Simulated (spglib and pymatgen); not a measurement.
**PrSnPd in Pnma**

Space group Pnma (No. 62); a = 7.5847 Å, b = 4.7273 Å, c = 8.0075 Å, α = 90.00°, β = 90.00°, γ = 90.00°

| atom | site | symmetry | x | y | z |
|---|---|---|---|---|---|
| Pr | 4c | .m. | 0.0125 | 0.7500 | 0.2983 |
| Sn | 4c | .m. | 0.3122 | 0.2500 | 0.4122 |
| Pd | 4c | .m. | 0.1987 | 0.2500 | 0.0839 |

Question: What layers does a cut along (011) meet, and what is the surface unit cell?

Answer: Surface mesh 7.585 Å × 9.299 Å, angle 90.0°, area 70.53 Å². The stacking repeats (up to a lateral shift) every 4.071 Å. Layers (atoms within 0.1 Å grouped), per mesh:

```json
[
 {"layer": "1", "height (Å)": "0.01", "atoms": "Sn2 Pd2", "gap to next (Å)": "1.17"},
 {"layer": "2", "height (Å)": "1.18", "atoms": "Pr2", "gap to next (Å)": "0.39"},
 {"layer": "3", "height (Å)": "1.57", "atoms": "Pr2", "gap to next (Å)": "1.17"},
 {"layer": "4", "height (Å)": "2.74", "atoms": "Pd2 Sn2", "gap to next (Å)": "1.34"}
]
```

The structure is the DFT-relaxed one (GGA, GGA+U or r2SCAN) of Materials Project entry mp-22645. Analysis: spglib and pymatgen, 0.01 Å.
